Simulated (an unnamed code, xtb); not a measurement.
Bond stretch in BN, triplet.

- GFN1-xTB (xtb)
- CASSCF(8,8)/def2-SVP (unnamed code)
- MRCISD+Q = unnamed code with FIC MRCISD+Q on CASSCF(8,8)/def2-SVP, frozen core

Total energies in hartree (comparable only within one method and basis):

| R / Å | GFN1-xTB | CASSCF(8,8) | MRCISD+Q |
|---|---|---|---|
| 1.12 | -4.33808 | -78.94084 | -79.05836 |
| 1.18 | -4.37362 | -78.98162 | -79.09871 |
| 1.23 | -4.38908 | -79.00160 | -79.11845 |
| 1.28 | -4.39537 | -79.01215 | -79.12887 |
| 1.32 | -4.39555 | -79.01541 | -79.13212 |
| 1.36 | -4.39253 | -79.01512 | -79.13190 |
| 1.40 | -4.38713 | -79.01207 | -79.12901 |
| 1.44 | -4.37996 | -79.00691 | -79.12409 |
| 1.53 | -4.35986 | -78.99018 | -79.10818 |
| 1.61 | -4.33978 | -78.97214 | -79.09113 |

The scan ran from 1.05 to 5.31 Å; beyond the distances shown full CI changes its symmetry label.
